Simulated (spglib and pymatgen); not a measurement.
Yb3(Ga2Ge3)2: a form to analyse

Yb3(Ga2Ge3)2: monoclinic, a = 23.9156 Å, b = 4.2697 Å, c = 10.8530 Å, α = 90.00°, β = 91.15°, γ = 90.00°.

Q: Compute d for (023) and (011) and their interplanar angle.

A: d(023) = 1.838 Å, d(011) = 3.973 Å, angle between normals 9.1°; both lie in the zone [-1 0 0].

Q: Give the spacings of the planes (311) and (133) and the angle between them.

A: d(311) = 3.545 Å, d(133) = 1.322 Å, angle between normals 23.2°; both lie in the zone [0 -1 1].

Q: Give the spacings of the planes (112) and (3 -2 -1) and the angle between them.

A: d(112) = 3.317 Å, d(3 -2 -1) = 2.028 Å, angle between normals 144.5°; both lie in the zone [3 7 -5].

The structure is the DFT-relaxed one (GGA, GGA+U or r2SCAN) of Materials Project entry mp-568634. By spglib and pymatgen, symprec 0.01 Å.
